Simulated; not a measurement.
A self-consistent single point of BaNi2P4 (I4/mmm, 7 atoms in the cell) with the unnamed code

Computed with LDA (PW92), PAW files made with PBE (plane waves; the unnamed code).

The input file:

Input for a build of the unnamed code from before 0.2:
```yaml
crystal:
  lattice:
    - [-3.265690, 3.265690, 2.882425]
    - [3.265690, -3.265690, 2.882425]
    - [3.265690, 3.265690, -2.882425]
  atoms:
    - { symbol: Ba, position: [0.000000, 0.000000, 0.000000] }
    - { symbol: Ni, position: [0.250000, 0.750000, 0.500000] }
    - { symbol: Ni, position: [0.750000, 0.250000, 0.500000] }
    - { symbol: P, position: [0.742850, 0.500000, 0.242850] }
    - { symbol: P, position: [0.257150, 0.500000, 0.757150] }
    - { symbol: P, position: [0.500000, 0.257150, 0.757150] }
    - { symbol: P, position: [0.500000, 0.742850, 0.242850] }
basis:
  ecutwfc: 30.9 Ry
kpoints:
  mp_grid:
    grid: [7, 7, 7]
hamiltonian:
  xc: lda
  pseudopotentials:
    paw: { folder: ./paw }
    kind: paw
scf:
  occupations:
    method: fermi_dirac
    width: 0.01 Ry
output:
  forces: true
  eigenvalues: true
  stress: true
```

Output (repeated stretches shortened):

```
WARN dft: RAYON_NUM_THREADS=1 ignored (pool sized by the plan → 1); use --threads N
scf.n_bands auto-derived: 41 (N_el = 66.0; filled up to band 33; 40 by the electrons, moments and atoms)
Pseudopotentials: kind: paw
Pseudopotential: Ba, paw, valence charge 10
Pseudopotential: Ni, paw, valence charge 18
Pseudopotential: P, paw, valence charge 5
Crystal: 7 atoms, lattice volume = 122.961 Å³
Basis set: ecut = 420.4159175005146 eV, 2393 PW (Γ)
Bands: 41, of which v1, the nominal top of the filled ones, is band 33 counted from 1 (32 counted from 0)
Symmetry: 16 space group operations
Space group: I4/mmm (ITA 139), of the structure as read, at distance tolerance 5.0e-5 Å
k-points: 40 of 343
PAW frozen core: Ba, regenerated for the run's functional, and the local potential with it
PAW frozen core: Ni, regenerated for the run's functional, and the local potential with it
PAW frozen core: P, regenerated for the run's functional, and the local potential with it
Initial density: superposition of atomic densities (chi_scale 0.1, normalization cell, long waves kept (reshape's long-wave potential 0.00 eV rms))
Initial wavefunctions: pseudopotential atomic-orbital guess
Eigensolver: davidson
Functional: x = slater, c = lda
SCF iter   1: F=—  HF=-20237.366813 eV  |F-HF|=—  |Δ(HF+E_count)|=         —  Δρ=6.35e-2  dr2=7.22e0  ethr=3.10e-3  ⟨swp⟩=11.0  Hψ=8889  notcnv=0
all-band conjugate gradients solve this SCF's bands
preconditioner: auto → Kerker (q_TF=auto, 2.460 Å⁻¹)
SCF iter   2: F=—  HF=-20236.382037 eV  |F-HF|=—  |Δ(HF+E_count)|=   9.85e-1  Δρ=2.73e-2  dr2=1.85e0  ethr=3.10e-3  ⟨swp⟩=3.4  Hψ=2872  notcnv=0
SCF iter   3: F=—  HF=-20235.847154 eV  |F-HF|=—  |Δ(HF+E_count)|=   5.35e-1  Δρ=1.83e-2  dr2=4.30e-1  ethr=2.80e-3  ⟨swp⟩=3.8  Hψ=3041  notcnv=0
SCF iter   4: F=—  HF=-20235.779540 eV  |F-HF|=—  |Δ(HF+E_count)|=   6.76e-2  Δρ=7.19e-3  dr2=5.97e-2  ethr=6.51e-4  ⟨swp⟩=2.7  Hψ=2767  notcnv=0
SCF iter   5: F=—  HF=-20235.773598 eV  |F-HF|=—  |Δ(HF+E_count)|=   5.94e-3  Δρ=2.81e-3  dr2=9.61e-3  ethr=9.04e-5  ⟨swp⟩=2.1  Hψ=2063  notcnv=0
SCF iter   6: F=—  HF=-20235.772600 eV  |F-HF|=—  |Δ(HF+E_count)|=   9.98e-4  Δρ=1.20e-3  dr2=1.96e-3  ethr=1.46e-5  ⟨swp⟩=1.8  Hψ=1895  notcnv=0
SCF iter   7: F=—  HF=-20235.772193 eV  |F-HF|=—  |Δ(HF+E_count)|=   4.08e-4  Δρ=1.79e-4  dr2=4.17e-5  ethr=2.98e-6  ⟨swp⟩=2.2  Hψ=2436  notcnv=0
SCF iter   8: F=—  HF=-20235.772202 eV  |F-HF|=—  |Δ(HF+E_count)|=   9.22e-6  Δρ=5.20e-5  dr2=4.53e-6  ethr=6.32e-8  ⟨swp⟩=2.5  Hψ=2924  notcnv=0
SCF iter   9: F=—  HF=-20235.772201 eV  |F-HF|=—  |Δ(HF+E_count)|=   7.19e-7  Δρ=1.58e-5  dr2=4.02e-7  ethr=6.87e-9  ⟨swp⟩=1.9  Hψ=2008  notcnv=0
SCF iter  10: F=-20235.772201 eV  HF=-20235.772201 eV  |F-HF|=1.45e-8  |Δ(HF+E_count)|=   7.47e-8  Δρ=4.39e-6  dr2=2.79e-8  ethr=1.52e-10  ⟨swp⟩=10.6  Hψ=9346  notcnv=0
SCF 1 converged in 10 iterations: F = -20235.772201 eV  dr2 = 2.79e-8
SCF converged after 10 iterations
Free energy (F): -20235.772201 eV
Harris-Foulkes:  -20235.772201 eV  (|F-HF|=1.45e-8)
Internal energy: -20235.610151 eV  (E = F + TS)
E sigma→0 (E₀):  -20235.691176 eV
Entropy (-TS):   -0.162050 eV (-23.150 meV/atom)
Fermi energy:    10.971625 eV
--- Per-component energies (eV) ---
  E_band       = -773.462933
  E_kinetic    = 1127.796643
  E_local      = -9672.590563  (includes V_loc(G=0)·N_el)
  E_nonlocal   = 2.884523
  E_hartree    = 4858.134514
  E_xc         = -715.435076
  E_vxc        = -672.314806  (∫ρ·V_xc dr)
  E_paw        = -10324.846188  (= ΣΔE_a)
  E_vpaw       = -1275.525462  (= ΣTr[D̂ρ^β])
  E_aug_tail   = 0.001571  (compensation charges beyond the density's cutoff)
  E_ewald      = -5513.175745
  E_core_change = 1.620169  (= ΣΔE_core)
  E_smearing   = -0.162050  (= −TS)
  E_closure    = -0.000000  (closes the sum)
  Σ components = -20235.772201   (vs F -20235.772201, Δ=0.00e0)
--- Forces (eV/Å), atoms counted from 1 ---
  atom   1  Ba    -0.00000000     0.00000000    -0.00000000
  atom   2  Ni     0.00000000    -0.00000000     0.00000000
  atom   3  Ni     0.00000000    -0.00000000     0.00000000
  atom   4  P      0.00000000     0.25566923    -0.00000000
  atom   5  P      0.00000000    -0.25566923     0.00000000
  atom   6  P     -0.25566923     0.00000000     0.00000000
  atom   7  P      0.25566923    -0.00000000     0.00000000
  max |Σ_I F_I| component: 3.47e-18 eV/Å
--- Stress (GPa, compression-positive) ---
       -4.562775       0.000000       0.000000
        0.000000      -4.562775       0.000000
        0.000000       0.000000      -5.758819
  P = ⅓ Tr σ = -4.9615 GPa (-49.615 kbar)
  The stress holds the Pulay correction. Without it, at fixed plane waves, as pw.x and ABINIT print it: P = -4.9999 GPa
--- Band table (eV; the first three rows and the last of 40) ---
  k-point 0: bands = ["-91.7261", "-91.7245", "-52.5701", "-52.5701", "-52.5679", "-52.5679", "-52.5646", "-52.5402", "-16.5410", "-3.4237", "-2.0121", "-1.8123", "-1.8123", "0.2790", "0.2790", "2.6883", "3.2367", "4.8433", "7.0618", "7.1289", [...]
  k-point 1: bands = ["-91.7261", "-91.7245", "-52.5701", "-52.5701", "-52.5679", "-52.5679", "-52.5646", "-52.5402", "-16.5400", "-3.3875", "-2.0198", "-1.8375", "-1.8078", "0.0662", "0.2427", "2.7699", "3.5729", "4.9950", "6.6022", "6.9849", [...]
  k-point 2: bands = ["-91.7261", "-91.7245", "-52.5701", "-52.5701", "-52.5679", "-52.5679", "-52.5646", "-52.5402", "-16.5379", "-3.2580", "-2.0368", "-2.0367", "-1.7986", "-0.1610", "0.1725", "2.9381", "4.2351", "5.2533", "6.1241", "6.4939", [...]
  k-point 39: bands = ["-91.7261", "-91.7245", "-52.5701", "-52.5701", "-52.5679", "-52.5679", "-52.5646", "-52.5402", "-16.5325", "-2.9304", "-2.1360", "-2.1286", "-2.1108", "0.1433", "0.3250", "1.0895", "5.1050", "5.6161", "6.3063", "6.6212", [...]
```

The run converged in 10 iterations.

The starting cell comes from a database of computed structures (which also holds hypothetical and non-ambient phases and stackings), without a prior relaxation at this level. Spin polarisation is off, so a magnetic state, if there is one, cannot be reached. With a pressure of about -5 GPa the cell is away from its equilibrium volume at this level. The unnamed code's pressure includes its estimate of the finite-basis (Pulay) stress.
